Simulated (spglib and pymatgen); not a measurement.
```cif
data_Ag4Eu4Mg4
_chemical_formula_sum 'Eu4 Mg4 Ag4'
_space_group_name_H-M_alt 'Pnma'
_space_group_IT_number 62
_space_group_name_Hall '-P 2ac 2n'
_cell_length_a 7.65597
_cell_length_b 4.64989
_cell_length_c 8.80720
_cell_angle_alpha 90.000
_cell_angle_beta 90.000
_cell_angle_gamma 90.000
loop_
_space_group_symop_operation_xyz
  'x, y, z'
  '-x, -y, -z'
  '-x+1/2, -y, z+1/2'
  'x+1/2, y, -z+1/2'
  'x+1/2, -y+1/2, -z+1/2'
  '-x+1/2, y+1/2, z+1/2'
  '-x, y+1/2, -z'
  'x, -y+1/2, z'
loop_
_atom_site_label
_atom_site_type_symbol
_atom_site_symmetry_multiplicity
_atom_site_Wyckoff_symbol
_atom_site_fract_x
_atom_site_fract_y
_atom_site_fract_z
_atom_site_occupancy
Eu1 Eu 4 c 0.03373 0.25000 0.67728 1
Mg1 Mg 4 c 0.13659 0.25000 0.05978 1
Ag1 Ag 4 c 0.27121 0.25000 0.37570 1
```

List the strongest reflections for Cu Kα1 radiation (λ = 1.54056 Å).

Simulated powder pattern, Cu Kα1, λ = 1.54056 Å (kinematic, ideal powder, no thermal factors, no anomalous dispersion; the 30 strongest lines at most, above 1 %, up to 2θ = 90°):

| 2θ (°) | d (Å) | I/Imax (%) | hkl |
|---|---|---|---|
| 15.32 | 5.778 | 10 | (101) |
| 20.15 | 4.404 | 9.8 | (002) |
| 21.59 | 4.112 | 6.9 | (011) |
| 23.28 | 3.817 | 15 | (102) |
| 24.55 | 3.623 | 27 | (111) |
| 25.35 | 3.511 | 10.0 | (201) |
| 30.27 | 2.950 | 58 | (112) |
| 30.93 | 2.889 | 10 | (202) |
| 31.91 | 2.802 | 100 | (211) |
| 32.64 | 2.741 | 23 | (103) |
| 36.15 | 2.482 | 16 | (013) |
| 36.63 | 2.451 | 9.3 | (301) |
| 38.08 | 2.361 | 21 | (113) |
| 38.70 | 2.325 | 30 | (020) |
| 40.83 | 2.208 | 21 | (302) |
| 40.96 | 2.202 | 6.8 | (004) |
| 47.15 | 1.926 | 22 | (114)+(303) |
| 47.46 | 1.914 | 6.0 | (400) |
| 51.50 | 1.773 | 13 | (123) |
| 51.60 | 1.770 | 8.4 | (410) |
| 54.34 | 1.687 | 5.8 | (321) |
| 57.52 | 1.601 | 15 | (322) |
| 58.79 | 1.569 | 8.4 | (314) |
| 61.21 | 1.513 | 9.6 | (215) |
| 62.58 | 1.483 | 6.9 | (323) |
| 64.87 | 1.436 | 6.5 | (132) |
| 64.93 | 1.435 | 6.1 | (511) |
| 65.81 | 1.418 | 12 | (231) |
| 67.80 | 1.381 | 8.4 | (125)+(512) |
| 72.46 | 1.303 | 7.3 | (513) |

Structure: Materials Project mp-1212683, relaxed with DFT. Analysis: spglib and pymatgen, 0.01 Å.
